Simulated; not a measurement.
Relaxation of [Al(Me)F2]+ (ligands placed rigidly round Al1: trigonal planar). Method: PBE/def2-TZVP, unrestricted.

Input for the program:
```yaml
crystal:
  periodic: [false, false, false]
  atoms:
    - { symbol: Al, position_ang: [-1.0585, -0.0018, -0.0007] }
    - { symbol: C, position_ang: [0.9125, -0.0018, -0.0007] }
    - { symbol: H, position_ang: [1.308, 0.848, -0.5572] }
    - { symbol: H, position_ang: [1.2977, -0.915, -0.4525] }
    - { symbol: H, position_ang: [1.3068, 0.0739, 1.0126] }
    - { symbol: F, position_ang: [-1.8833, 1.4269, -0.0007] }
    - { symbol: F, position_ang: [-1.8832, -1.4302, -0.0007] }
basis:
  gaussian: { orbitals: def2-TZVP }
hamiltonian:
  xc: pbe
total_charge: 1
magnetization:
  spin_polarized: true
  initial_magnetization: 1
relax:
  f_tol: 0.004
  max_steps: 150
  escape_saddle: false
```

Output:

```
[...]
integrals: 0.05 GiB planned
883 factors; their error is unknown
mean field: 0.53 GiB planned
mean field evaluation 1: about -13081.9464 eV, gradient 8.2e1 eV
mean field evaluation 2: about -12932.0301 eV, gradient 2.1e2 eV
mean field evaluation 4: about -13092.9263 eV, gradient 4.2e1 eV
mean field evaluation 8: about -13102.3912 eV, gradient 1.8e0 eV
mean field evaluation 16: about -13102.3913 eV, gradient 6.7e-3 eV
mean field evaluation 32: about -13102.1895 eV, gradient 2.5e0 eV
mean field -13102.39128227 eV, -481.5039985038 hartree, gradient 5.7e-5 eV, S^2 0.752876; 6 other end points of the search recorded, 0 dependent functions left out
the calculation of the forces begins
reference -13102.39132189 eV, -481.5039999595 hartree; 20, 19 occupied and 128, 129 virtual orbitals, 883 factors
relax step   1: F+E_penalty+E_count = -13102.39128227 eV  Δ(F+E_penalty+E_count) = +0.000e0 eV  max|allowed force component| = 3.340e0 eV/Å  Δτ_max = 0.0000 Å  (125 SCF iters, accepted)
these checks for a lower state are left out or cut short: starts, cluster_reference, orbital_swaps, neighbouring_geometries, increment
integrals: 0.05 GiB planned
883 factors; their error is unknown
mean field: 0.53 GiB planned
mean field -13102.81889525 eV, -481.5197129908 hartree, gradient 1.5e-5 eV, S^2 0.752844; 0 other end points of the search recorded, 0 dependent functions left out
the calculation of the forces begins
reference -13102.81893544 eV, -481.5197144679 hartree; 20, 19 occupied and 128, 129 virtual orbitals, 883 factors
relax step   2: F+E_penalty+E_count = -13102.81889525 eV  Δ(F+E_penalty+E_count) = -4.276e-1 eV  max|allowed force component| = 2.125e0 eV/Å  Δτ_max = 0.1055 Å  (41 SCF iters, accepted)
these checks for a lower state are left out or cut short: starts, cluster_reference, orbital_swaps, neighbouring_geometries, increment
integrals: 0.05 GiB planned
883 factors; their error is unknown
mean field: 0.53 GiB planned
mean field evaluation 64: about -13103.0040 eV, gradient 2.6e-5 eV
mean field -13103.00397301 eV, -481.5265144729 hartree, gradient 2.6e-5 eV, S^2 0.752776; 0 other end points of the search recorded, 0 dependent functions left out
the calculation of the forces begins
reference -13103.00401355 eV, -481.5265159627 hartree; 20, 19 occupied and 128, 129 virtual orbitals, 883 factors
relax step   3: F+E_penalty+E_count = -13103.00397301 eV  Δ(F+E_penalty+E_count) = -1.851e-1 eV  max|allowed force component| = 1.200e0 eV/Å  Δτ_max = 0.2000 Å  (36 SCF iters, accepted)
these checks for a lower state are left out or cut short: starts, cluster_reference, orbital_swaps, neighbouring_geometries, increment
integrals: 0.05 GiB planned
883 factors; their error is unknown
mean field: 0.53 GiB planned
mean field -13102.91704858 eV, -481.5233200592 hartree, gradient 6.8e-6 eV, S^2 0.752603; 0 other end points of the search recorded, 0 dependent functions left out
the calculation of the forces begins
reference -13102.91708882 eV, -481.5233215380 hartree; 20, 19 occupied and 128, 129 virtual orbitals, 883 factors
relax step   4: F+E_penalty+E_count = -13102.91704858 eV  Δ(F+E_penalty+E_count) = +8.692e-2 eV  max|allowed force component| = 1.464e0 eV/Å  Δτ_max = 0.1937 Å  (38 SCF iters, rejected (line search))
these checks for a lower state are left out or cut short: starts, cluster_reference, orbital_swaps, neighbouring_geometries, increment
integrals: 0.05 GiB planned
883 factors; their error is unknown
mean field: 0.53 GiB planned
mean field -13103.10221382 eV, -481.5301247561 hartree, gradient 3.6e-6 eV, S^2 0.752760; 0 other end points of the search recorded, 0 dependent functions left out
the calculation of the forces begins
reference -13103.10225387 eV, -481.5301262282 hartree; 20, 19 occupied and 128, 129 virtual orbitals, 883 factors
relax step   5: F+E_penalty+E_count = -13103.10221382 eV  Δ(F+E_penalty+E_count) = -9.824e-2 eV  max|allowed force component| = 5.450e-1 eV/Å  Δτ_max = 0.0943 Å  (38 SCF iters, accepted)
these checks for a lower state are left out or cut short: starts, cluster_reference, orbital_swaps, neighbouring_geometries, increment
integrals: 0.05 GiB planned
883 factors; their error is unknown
mean field: 0.53 GiB planned
mean field -13103.12562315 eV, -481.5309850333 hartree, gradient 1.8e-5 eV, S^2 0.752802; 0 other end points of the search recorded, 0 dependent functions left out
the calculation of the forces begins
reference -13103.12566338 eV, -481.5309865117 hartree; 20, 19 occupied and 128, 129 virtual orbitals, 883 factors
relax step   6: F+E_penalty+E_count = -13103.12562315 eV  Δ(F+E_penalty+E_count) = -2.341e-2 eV  max|allowed force component| = 1.986e-2 eV/Å  Δτ_max = 0.0365 Å  (32 SCF iters, accepted)
these checks for a lower state are left out or cut short: starts, cluster_reference, orbital_swaps, neighbouring_geometries, increment
integrals: 0.05 GiB planned
883 factors; their error is unknown
mean field: 0.53 GiB planned
mean field -13103.12582107 eV, -481.5309923066 hartree, gradient 3.8e-6 eV, S^2 0.752807; 0 other end points of the search recorded, 0 dependent functions left out
the calculation of the forces begins
reference -13103.12586129 eV, -481.5309937846 hartree; 20, 19 occupied and 128, 129 virtual orbitals, 883 factors
relax step   7: F+E_penalty+E_count = -13103.12582107 eV  Δ(F+E_penalty+E_count) = -1.979e-4 eV  max|allowed force component| = 3.717e-2 eV/Å  Δτ_max = 0.0174 Å  (33 SCF iters, accepted)
these checks for a lower state are left out or cut short: starts, cluster_reference, orbital_swaps, neighbouring_geometries, increment
integrals: 0.05 GiB planned
883 factors; their error is unknown
mean field: 0.53 GiB planned
mean field evaluation 96: about -13103.1482 eV, gradient 3.8e-3 eV
mean field -13103.12606615 eV, -481.5310013132 hartree, gradient 3.9e-6 eV, S^2 0.752809; 0 other end points of the search recorded, 0 dependent functions left out
the calculation of the forces begins
reference -13103.12610636 eV, -481.5310027907 hartree; 20, 19 occupied and 128, 129 virtual orbitals, 883 factors
relax step   8: F+E_penalty+E_count = -13103.12606615 eV  Δ(F+E_penalty+E_count) = -2.451e-4 eV  max|allowed force component| = 1.798e-2 eV/Å  Δτ_max = 0.0151 Å  (33 SCF iters, accepted)
these checks for a lower state are left out or cut short: starts, cluster_reference, orbital_swaps, neighbouring_geometries, increment
integrals: 0.05 GiB planned
883 factors; their error is unknown
mean field: 0.53 GiB planned
mean field -13103.12608582 eV, -481.5310020359 hartree, gradient 1.3e-5 eV, S^2 0.752806; 0 other end points of the search recorded, 0 dependent functions left out
the calculation of the forces begins
reference -13103.12612602 eV, -481.5310035135 hartree; 20, 19 occupied and 128, 129 virtual orbitals, 883 factors
relax step   9: F+E_penalty+E_count = -13103.12608582 eV  Δ(F+E_penalty+E_count) = -1.967e-5 eV  max|allowed force component| = 9.923e-4 eV/Å  Δτ_max = 0.0034 Å  (26 SCF iters, accepted)
integrals: 0.05 GiB planned
883 factors; their error is unknown
mean field: 0.53 GiB planned
mean field -13103.12608582 eV, -481.5310020359 hartree, gradient 2.0e-5 eV, S^2 0.752806; 1 other end points of the search recorded, 0 dependent functions left out
the calculation of the forces begins
reference -13103.12612602 eV, -481.5310035135 hartree; 20, 19 occupied and 128, 129 virtual orbitals, 883 factors
Total energy: -13103.12612602 eV, -481.5310035135 hartree
Atom 0 at    -1.190803     0.000147     0.000353 Å, force     0.000760     0.000079    -0.000441 eV/Å
Atom 1 at     1.028209    -0.001960    -0.013987 Å, force     0.000621     0.000621     0.000412 eV/Å
Atom 2 at     1.175606     0.911653    -0.604622 Å, force    -0.000581     0.000456    -0.000494 eV/Å
Atom 3 at     1.181564    -0.982916    -0.481519 Å, force    -0.000495    -0.000853    -0.000424 eV/Å
Atom 4 at     1.111628     0.071733     1.081691 Å, force     0.000370    -0.000088     0.000969 eV/Å
Atom 5 at    -1.651149     1.557208     0.010170 Å, force    -0.000223     0.000777    -0.000011 eV/Å
Atom 6 at    -1.655053    -1.555865     0.008014 Å, force    -0.000451    -0.000992    -0.000009 eV/Å
Dipole moment:     0.849640    -0.000369    -0.007008 e Å
```

Vibrations at the relaxed geometry, end of the output:

```
WARN: phonons: modes at or below zero, which the zero-point energy, F, S and C_V leave out: 1, the lowest at -15.74 cm⁻¹ …
Total energy: -13103.12612602 eV, -481.5310035133 hartree
Atom 0 at    -1.190803     0.000147     0.000353 Å, force     0.000761     0.000091    -0.000432 eV/Å
Atom 1 at     1.028209    -0.001960    -0.013987 Å, force     0.000620     0.000619     0.000410 eV/Å
Atom 2 at     1.175606     0.911653    -0.604622 Å, force    -0.000583     0.000451    -0.000493 eV/Å
Atom 3 at     1.181564    -0.982916    -0.481519 Å, force    -0.000492    -0.000850    -0.000423 eV/Å
Atom 4 at     1.111628     0.071733     1.081691 Å, force     0.000369    -0.000086     0.000965 eV/Å
Atom 5 at    -1.651149     1.557208     0.010170 Å, force    -0.000224     0.000773    -0.000014 eV/Å
Atom 6 at    -1.655053    -1.555865     0.008014 Å, force    -0.000452    -0.000997    -0.000014 eV/Å
Dipole moment:     0.849640    -0.000369    -0.007007 e Å
Vibrations: -15.74 109.22 177.02 192.97 283.43 287.77 338.60 728.32 1026.42 1034.11 1327.83 1338.34 2950.50 3106.71 3136.12 cm⁻¹, zero-point energy 0.994190 eV
```

Outcome: the intended bonds are there, in a shape that is planar with angles of 107°, 107° and 147°; not proven a minimum (small imaginary modes left: 16i cm⁻¹). <S²> = 0.75. Bonds are judged by distance (1.2 times the sum of covalent radii, 1.32 for bridging hydrogen, 1.5 where pieces are held stiffly; atoms across a flat four-ring of two O, N, S or halogen bridges, and doubly bridged s-block atoms, are not joined).
